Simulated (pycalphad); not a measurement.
CALPHAD calculation (pycalphad, COST 507 light-alloy database (1999)), 1 atm. These are 1990s assessments: newer ones move some temperatures and phases. Amounts are mole fractions of atoms.

### Question
Give the equilibrium state of Sn-19.28Al (at.%) at 625 K.

### Answer
liquid, fraction 0.873, with 7.5 Al at.%; fcc, fraction 0.127, with 99.97 Al at.%.

### Question
Give the equilibrium state of Sn-19.28Al (at.%) at 375 K.

### Answer
bct (Sn), fraction 0.808, with 0.13 Al at.%; fcc, fraction 0.192, with >99.99 Al at.%.
